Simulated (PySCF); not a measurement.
Gas-phase reaction: 2 CH3SiH + 3 C2H4 → 2 (CH3)2SiH2 + 4 CH

Computed with PySCF (xtb for GFN2) and rigid-rotor harmonic-oscillator thermochemistry at 1 bar. † marks an energy on the PBE0/def2-TZVP geometry and frequencies; other levels use their own. 6-31G* has spherical d functions here. Open shells (unrestricted): CH (multiplicity 2, electronic degeneracy 4); the rest are closed-shell singlets. GFN2 has no spin-polarisation term. Spin-orbit splitting is ignored; it lowers the true energy and changes the entropy of CH. B3LYP is the form with VWN-RPA correlation. CH3SiH: computed as isolated molecules; such fragments, hydroxides, amides, oligomers or adducts are transient or little studied in the gas. The harmonic model lacks anharmonicity and excited electronic states, which grow with temperature; levels with a mode under 35 cm⁻¹ are left out. Internal rotation in CH3SiH, (CH3)2SiH2 is treated as a harmonic vibration of one conformer, which makes the entropy rough. Warning, spin contamination: CH (B3LYP/def2-TZVP†, M06-2X/def2-TZVP†, PBE/def2-SVP).

ΔH° and ΔS° at 298 K: B3LYP/6-31G* 1654 kJ, 151 J/K; B3LYP/def2-TZVP† 1632 kJ, 147 J/K; GFN2-xTB 2039 kJ, 164 J/K; M06-2X/def2-TZVP† 1652 kJ, 147 J/K; PBE/def2-SVP 1775 kJ, 144 J/K.

Question: With the heat capacities included, give log10 K (1 bar) at 600, 800, 1400, 1600, 2500 K from B3LYP/6-31G*, B3LYP/def2-TZVP†, GFN2-xTB, M06-2X/def2-TZVP†, PBE/def2-SVP.

Answer: 
```tsv
T (K)	B3LYP/6-31G*	B3LYP/def2-TZVP†	GFN2-xTB	M06-2X/def2-TZVP†	PBE/def2-SVP
600	-135.5	-133.9	-168.4	-135.6	-146.5
800	-99.1	-97.9	-123.6	-99.2	-107.5
1400	-52.1	-51.5	-65.7	-52.2	-57.0
1600	-44.2	-43.7	-56.0	-44.3	-48.6
2500	-24.2	-24.0	-31.6	-24.4	-27.3
```
